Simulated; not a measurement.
**What each level gives and costs: Ba2MgTi2O6 (P1, 11 atoms in the cell)**

Cell: a = 5.9841 Å, b = 5.9853 Å, c = 6.6506 Å, α = 63.38°, β = 63.34°, γ = 60.04°.

Program: an electronic-structure code, default PAW files made with PBE; each row names its functional.

Base settings: basis.ecutwfc = 30.9 Ry; kpoints.mp_grid.grid = 2 2 2; hamiltonian.xc = hse06; hamiltonian.pseudopotentials = {kind: paw} (the program's default PAW files); scf.occupations.method = fixed.

Differences are taken from HSE06, a reference of convenience: it is no measurement, and no ranking of the functionals follows.

Core times come from one kind of shared machine and are given to one figure; runs under 30 s give none.

The starting cell comes from a database of computed structures (which also holds hypothetical and non-ambient phases and stackings), without a prior relaxation at this level. Its atoms were displaced at random from the sites of space group no. 1. In the base run, forces exceed 1 eV/Å. The program's pressure includes its estimate of the finite-basis (Pulay) stress.

| level | gap on the mesh less reference (eV) | pressure less reference (GPa) | largest difference in the force on any atom (eV/Å) | core time / reference (rough) |
|---|---|---|---|---|
| PBEsol | -1.282 | -0.73 | 0.179 | – |
| PBE0 | 0.746 | -0.09 | 0.007 | 1 |
| HSE06 | 0.000 | 0.00 | 0.000 | 1 |

PBEsol ran in under 30 s, against roughly 200 s for HSE06.

Keys are those of the program.
